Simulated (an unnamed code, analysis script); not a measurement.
# Free-standing square Ti monolayer, spacing 2.603 Å: energy and field at fixed moment, checked by hand

Runs at fixed total moment give both an energy and the field that holds the moment. Check by hand that one is the integral of the other for a free-standing square Ti monolayer, spacing 2.603 Å, and predict a withheld energy.

Program: the unnamed code. Level of theory: PBEsol, PAW set soft_1 (files made for PBE). Results are calculated unless marked as measured.

## 1. The starting structure

The cell holds 1 atom: 1 Ti. Cell: a = 2.603 Å, b = 2.603 Å, c = 14.000 Å, α = 90.0°, β = 90.0°, γ = 90.0°. An idealised lattice of chosen spacing, in vacuum. Vacuum lies along c.

## 2. One of the runs

input.yaml reads:

```yaml
crystal:
  lattice:
    - [2.603, 0.0, 0.0]
    - [0.0, 2.603, 0.0]
    - [0.0, 0.0, 14.0]
  atoms:
    - { symbol: Ti, position: [0.0, 0.0, 0.5], spin: 0.357 }
magnetization:
  spin_polarized: true
  initial_magnetization: 0.357
  spin_locking: { lock_magnetization: hard }
kpoints:
  mp_grid: { grid: [21, 21, 1] }
hamiltonian:
  xc: pbesol
  pseudopotentials: { kind: paw, paw: { folder: soft_1 }, xc_functional: pbe }
scf:
  occupations: { method: fermi_dirac, width: 0.05 }
  max_iter: 120
  convergence: { dr2_threshold: 1.0e-08 }
  lower_state_search: "off"
basis:
  ecutwfc: 420.0
```

On the command line:

```bash
$ dft run input.yaml --threads 1 --pin off --max-ram 2560MiB --backend cpu --events-out ev --progress --plain --runs-dir out
```

Numbers of over 12 decimals in the logs are rounded to 6 here.

Output:

```text
Engine: dft, aarch64-unknown-linux-gnu
Pseudopotentials: kind: paw
Pseudopotential: Ti, paw, valence charge 12, recommended cutoff 420 eV (normal), soft_1/Ti.paw
Functional definition: PBEsol
  exchange = pbesol_x
  correlation = pbesol_c
Crystal: 1 atoms, lattice volume = 94.859 Å³
Basis set: ecut = 420 eV, 1891 PW (Γ)
[...]
E_nonlocal   = 63.775577
  E_hartree    = 2021.928967
  E_xc         = -113.101485
  E_vxc        = -142.129149  (∫ρ·V_xc dr)
  E_paw        = -1018.337045  (= ΣΔE_a)
  E_vpaw       = -175.350825  (= ΣTr[D̂ρ^β])
  E_aug_tail   = -0.000081  (compensation charges beyond the density's cutoff)
  E_ewald      = 689.852276
  E_core_change = 0.139385  (= ΣΔE_core)
  E_smearing   = -0.026358  (= −TS)
  E_closure    = -0.000000  (closes the sum)
  Σ components = -2471.652797   (vs F -2471.652797, Δ=0.00e0)
[key lines of the parts left out:]
SCF converged after 11 iterations
Magnetization: 0.3570 μB (6.1785 up, 5.8215 down)
Free energy (F): -2471.652797 eV
Fermi energy:    -0.990927 (↑ -1.032123, ↓ -0.949731) eV
```

Elapsed: 7.5 s, on 1 thread of Arm Neoverse V2, shared host; peak memory 0.41 GiB.

## 3. The table

The runs differ in the fixed total moment M alone. Energies count from a run without spin. The field is B = (E_F↑ − E_F↓)/2μB.

| M (μB a cell) | E (meV a cell) | B (T) |
| --- | --- | --- |
| 0.357 | -8.22 | -712 |
| 0.714 | -24.37 | -696 |
| 1.071 | -30.93 | 169 |
| 1.429 | -15.29 | 1236 |
| 1.786 | ? | 1857 |
| 2.143 | 64.71 | 3013 |
| 2.5 | 147.43 | 5661 |

Wanted: E at M = 1.786 μB.

## 4. The relation

Moving δN electrons from the down to the up channel costs (E_F↑ − E_F↓) δN and raises M by 2 μB δN, so dE/dM = (E_F↑ − E_F↓)/2μB = B, and one tesla is 0.05788 meV per μB. Between neighbours the trapezoid rule gives ΔE ≈ ½ (B₁ + B₂) ΔM × 0.05788:

| from M | to M | ΔE by the rule (meV) | ΔE of the runs (meV) |
| --- | --- | --- | --- |
| 0.357 | 0.714 | -14.54 | -16.14 |
| 0.714 | 1.071 | -5.45 | -6.56 |
| 1.071 | 1.429 | 14.56 | 15.64 |
| 1.429 | 1.786 | 31.96 | ? |
| 1.786 | 2.143 | 50.32 | ? |
| 2.143 | 2.5 | 89.62 | 82.71 |

So E(1.786) ≈ -15.29 + ½ × (1236 + 1857) × 0.357 × 0.05788 = 16.67 meV.

## 5. Where the field vanishes

B changes sign from negative to positive between 0.714 and 1.071 μB, a minimum of E. Linear interpolation puts B = 0 at M = 0.714 + 696 × 0.357 / 865 = 1.00 μB.

## 6. Results

```json
{
 "predicted energy": "16.7 meV",
 "computed energy": "16.5 meV",
 "moment at B = 0, by hand and by a free run": "1.00 and 1.02 μB"
}
```

In words: The rule predicts 16.67 meV, and the run gave 16.52 meV; the trapezoid rule takes B as linear between the points. A free run settled at 1.02 μB, against 1.00 μB by hand. Only parallel starts were used; spin–orbit coupling and spin fluctuations are left out. Energies are free energies at a smearing of 0.05 eV, and with partly filled levels differences shift, at times strongly, as the smearing goes to zero. The cell was taken as built, with atoms unrelaxed. In doubt: the program's search for lower states was switched off, so a lower magnetic state than those reached may exist.

[Logs and program files are shortened in this print: banners, set-up blocks, solver, clock and traceback lines can be left out without a mark of their own.]

[Logs are printed without paths, hosts, clocks, repeated set-up lines and the standing remarks that a program may print on its own settings, such as how far it seeks lower states.]

[Hosts, paths, dates, database ids (printed as entryN), source tags and the programs' standing remarks are cut or masked in the printed files.]
